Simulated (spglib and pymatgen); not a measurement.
**CsNdZnTe3 in Cmcm**

Space group Cmcm (No. 63); a = 4.528 Å, b = 17.340 Å, c = 12.041 Å, α = 90.00°, β = 90.00°, γ = 90.00°

```json
[
 {"atom": "Cs", "site": "4c", "symmetry": "m2m", "x": "0.0000", "y": "0.2536", "z": "0.2500"},
 {"atom": "Nd", "site": "4a", "symmetry": "2/m..", "x": "0.0000", "y": "0.0000", "z": "0.0000"},
 {"atom": "Zn", "site": "4c", "symmetry": "m2m", "x": "0.0000", "y": "0.5353", "z": "0.2500"},
 {"atom": "Te", "site": "8f", "symmetry": "m..", "x": "0.0000", "y": "0.6208", "z": "0.0654"},
 {"atom": "Te", "site": "4c", "symmetry": "m2m", "x": "0.0000", "y": "0.0606", "z": "0.7500"}
]
```

Do the factor-group analysis of the Γ-point phonons.

Point group mmm, 12 atoms in the primitive cell, 36 modes. Γ = 5Ag + 4B1g + B2g + 5B3g + 2Au + 7B1u + 7B2u + 5B3u. Acoustic: B1u + B2u + B3u. IR active: 6B1u + 6B2u + 4B3u. Raman active: 5Ag + 4B1g + B2g + 5B3g. Silent: 2Au. (Labels as in phonopy's character tables, standard setting.)

The structure is the DFT-relaxed one (GGA, GGA+U or r2SCAN) of Materials Project entry mp-12342. By spglib and pymatgen, symprec 0.01 Å.
